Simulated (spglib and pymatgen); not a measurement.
Space group Cc (No. 9); a = 14.194 Å, b = 6.733 Å, c = 10.041 Å, α = γ = 90.00°, β = 127.52°

```json
[
 {"atom": "Y", "site": "4a", "symmetry": "1", "x": "0.0520", "y": "0.7332", "z": "0.2540"},
 {"atom": "P", "site": "4a", "symmetry": "1", "x": "0.2054", "y": "0.6048", "z": "0.0912"},
 {"atom": "P", "site": "4a", "symmetry": "1", "x": "0.2947", "y": "0.0817", "z": "0.4802"},
 {"atom": "P", "site": "4a", "symmetry": "1", "x": "0.4005", "y": "0.4118", "z": "0.4194"},
 {"atom": "O", "site": "4a", "symmetry": "1", "x": "0.2351", "y": "0.1865", "z": "0.5536"},
 {"atom": "O", "site": "4a", "symmetry": "1", "x": "0.3030", "y": "0.2517", "z": "0.3773"},
 {"atom": "O", "site": "4a", "symmetry": "1", "x": "0.3232", "y": "0.5696", "z": "0.2754"},
 {"atom": "O", "site": "4a", "symmetry": "1", "x": "0.1036", "y": "0.6310", "z": "0.0956"},
 {"atom": "O", "site": "4a", "symmetry": "1", "x": "0.1917", "y": "0.5469", "z": "0.4731"},
 {"atom": "O", "site": "4a", "symmetry": "1", "x": "0.4152", "y": "0.0112", "z": "0.6218"},
 {"atom": "O", "site": "4a", "symmetry": "1", "x": "0.2077", "y": "0.0656", "z": "0.8565"},
 {"atom": "O", "site": "4a", "symmetry": "1", "x": "0.4485", "y": "0.4888", "z": "0.0812"},
 {"atom": "O", "site": "4a", "symmetry": "1", "x": "0.4855", "y": "0.3197", "z": "0.3981"}
]
```

Question: Which reflections appear in the electron diffraction pattern down [010]?

Answer: one of each Friedel pair, out to 0.61 1/Å (kinematic intensities, thin crystal, no double diffraction; above 0.5 % of the strongest):

| hkl | g (1/Å) | d (Å) | I (%) |
|---|---|---|---|
| 200 | 0.178 | 5.629 | 2.3 |
| 2 0 -2 | 0.201 | 4.982 | 48 |
| 002 | 0.251 | 3.982 | 10.0 |
| 4 0 -2 | 0.284 | 3.522 | 87 |
| 400 | 0.355 | 2.815 | 11 |
| 202 | 0.386 | 2.591 | 100 |
| 4 0 -4 | 0.401 | 2.491 | 54 |
| 2 0 -4 | 0.418 | 2.390 | 35 |
| 6 0 -4 | 0.459 | 2.181 | 12 |
| 004 | 0.502 | 1.991 | 3.3 |
| 600 | 0.533 | 1.876 | 15 |
| 402 | 0.546 | 1.832 | 40 |
| 8 0 -4 | 0.568 | 1.761 | 79 |
| 8 0 -2 | 0.592 | 1.689 | 0.9 |
| 6 0 -6 | 0.602 | 1.661 | 20 |
| 4 0 -6 | 0.606 | 1.649 | 6.3 |

Structure: Materials Project mp-1020797, relaxed with DFT. Worked out with spglib and pymatgen to 0.01 Å.
